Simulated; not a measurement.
The band gap in a series of structures.

Cell A: Li6PS5Cl (F-43m), 52 atoms in the cell, the relaxed perfect crystal repeated, atoms not moved again; this is a structure built by hand that this text hasn't matched to a measured one, k-point mesh 2×2×2 on the run's own vectors.

Cell B: a cell of 52 sites of Li6PS5Cl (F-43m) with composition Li24P4S20Cl4, with 10 sites empty, 4 held by another element and 10 atoms off the sites; the host is a structure built by hand that this text hasn't matched to a measured one; spin state with PBE: run without spin, k-point mesh 2×2×2.
```xyz
52
Lattice="10.2608 0.0000 0.0000 0.0000 10.2608 0.0000 0.0000 0.0000 10.2608" Properties=species:S:1:pos:R:3 pbc="T T T"
P      5.2095     5.1304     5.1304
S      6.3957     6.3321     6.3321
S      6.3957     3.9287     3.9287
S      4.0513     6.3328     3.9280
S      4.0513     3.9280     6.3328
S      0.7643     0.0000     0.0000
P      5.2095     0.0000     0.0000
S      6.3957     1.2017     1.2017
S      6.3957     9.0591     9.0591
S      4.0513     1.2024     9.0584
S      4.0513     9.0584     1.2024
S      0.7643     5.1304     5.1304
P      0.1465     5.1304     0.0000
S      1.3420     6.3183     1.1879
S      1.3420     3.9425     9.0729
S      9.2254     6.3219     9.0693
S      9.2254     3.9389     1.1915
Cl     6.1587     0.0000     5.1304
P      0.1465     0.0000     5.1304
S      1.3420     1.1879     6.3183
S      1.3420     9.0729     3.9425
S      9.2254     1.1915     3.9389
S      9.2254     9.0693     6.3219
Cl     6.1587     5.1304     0.0000
Cl     2.5696     2.5652     2.5652
Li     4.9331     2.5652     2.5652
Li     0.2437     2.5652     2.5652
Li     2.0262     5.1063     3.1652
Li     2.0262     0.0241     1.9652
Li     2.0262     3.1652     5.1063
Li     2.0262     1.9652     0.0241
Cl     2.5696     7.6956     7.6956
Li     4.9331     7.6956     7.6956
Li     0.2437     7.6956     7.6956
Li     2.0262    10.2367     8.2956
Li     2.0262     5.1545     7.0956
Li     2.0262     8.2956    10.2367
Li     2.0262     7.0956     5.1545
S      7.7094     2.5652     7.6956
Li    10.0361     2.5652     7.6956
Li     5.4270     2.5652     7.6956
Li     7.4496     4.9115     8.0487
Li     7.4496     0.2189     7.3425
Li     7.4496     2.9183    10.0419
Li     7.4496     2.2121     5.3493
S      7.7094     7.6956     2.5652
Li    10.0361     7.6956     2.5652
Li     5.4270     7.6956     2.5652
Li     7.4496    10.0419     2.9183
Li     7.4496     5.3493     2.2121
Li     7.4496     8.0487     4.9115
Li     7.4496     7.3425     0.2189
```

Computed with an electronic-structure code (plane waves, PAW), the program's default PAW set, cutoff 420 eV, 500 eV for r2SCAN. The structures are at rest with PBE, within the held lattices; other levels are single points on them. Neutral cells; Fermi-Dirac smearing of at most 0.05 eV in the solids, energies taken to zero width. The lattices are those relaxed with PBE, so at other levels the solids can be strained, which adds to the spread. Larger cells are relaxed from a start prepared with the learned potential CHGNet till forces fall under 0.03 eV/Å, which some starts already meet. Cells are local rest points, mostly with their start's symmetry. No correction for cell size. A dispersion term ran beside these levels; it doesn't touch the electrons. Gaps are highest filled to lowest empty Kohn-Sham level on the run's k-point mesh, states of defects and surfaces included; edges off the mesh make the true gap smaller, and under 0.08 eV counts as none; a gap is called direct where the least direct separation is within 0.02 eV of it.

Question: What does r2SCAN give for the band gap of each cell (eV)?

Answer: 
```json
[
 {"system": "A", "r2SCAN": "2.51"},
 {"system": "B", "r2SCAN": "1.51"}
]
```

With r2SCAN the value of A exceeds that of B by 1 eV.

Question: Does the picture change with the functional?

Answer: 
```json
[
 {"cell": "A", "HSE06": "3.29"},
 {"cell": "B", "HSE06": "2.24"}
]
```

With HSE06 the value of A exceeds that of B by 1.05 eV.

The program is an electronic-structure code.
